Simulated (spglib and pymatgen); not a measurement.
```cif
data_Co2Ge4O14Sr4
_chemical_formula_sum 'Sr4 Co2 Ge4 O14'
_space_group_name_H-M_alt 'P-421m'
_space_group_IT_number 113
_space_group_name_Hall 'P -4 2ab'
_cell_length_a 8.26186
_cell_length_b 8.26186
_cell_length_c 5.39527
_cell_angle_alpha 90.000
_cell_angle_beta 90.000
_cell_angle_gamma 90.000
loop_
_atom_site_label
_atom_site_type_symbol
_atom_site_symmetry_multiplicity
_atom_site_Wyckoff_symbol
_atom_site_fract_x
_atom_site_fract_y
_atom_site_fract_z
_atom_site_occupancy
Sr1 Sr 4 e 0.33430 0.16570 0.00710 1
Co1 Co 2 b 0.50000 0.50000 0.50000 1
Ge1 Ge 4 e 0.14285 0.35715 0.45150 1
O1 O 2 c 0.00000 0.50000 0.31560 1
O2 O 4 e 0.63855 0.13855 0.22590 1
O3 O 8 f 0.08190 0.17890 0.29170 1
```

Treat the ions as point charges Sr +2, Co +2, Ge +4, O -2: what are the Madelung potentials and the lattice sum per formula unit?

Ewald energy -408.57 eV per Sr2CoGe2O7 (-39421 kJ/mol). Potentials: Sr (4e) -19.90 V, Co (2b) -24.91 V, Ge (4e) -42.83 V, O (2c) 28.92 V, O (4e) 23.66 V, O (8f) 24.08 V (zero of potential: the cell average). This is the point-charge term alone, without repulsion, polarisation or covalency.

The structure is the DFT-relaxed one (GGA, GGA+U or r2SCAN) of Materials Project entry mp-1191317. Worked out with spglib and pymatgen to 0.01 Å.
